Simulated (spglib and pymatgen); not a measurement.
DyTlPd: one structure

DyTlPd: hexagonal, a = 7.7876 Å, b = 7.7876 Å, c = 3.7735 Å, α = 90.00°, β = 90.00°, γ = 120.00°.

Question: Give the spacings of the planes (231) and (-1 3 1) and the angle between them.

Answer: d(231) = 1.432 Å, d(-1 3 1) = 2.112 Å, angle between normals 39.0°; both lie in the zone [0 -1 3].

Question: Compute d for (-2 3 -1) and (3 0 -1) and their interplanar angle.

Answer: d(-2 3 -1) = 2.112 Å, d(3 0 -1) = 1.931 Å, angle between normals 81.3°; both lie in the zone [-3 -5 -9].

Question: Compute d for (132) and (-1 1 0) and their interplanar angle.

Answer: d(132) = 1.328 Å, d(-1 1 0) = 6.744 Å, angle between normals 78.6°; both lie in the zone [-1 -1 2].

The structure is the DFT-relaxed one (GGA, GGA+U or r2SCAN) of Materials Project entry mp-11373. Worked out with spglib and pymatgen to 0.01 Å.
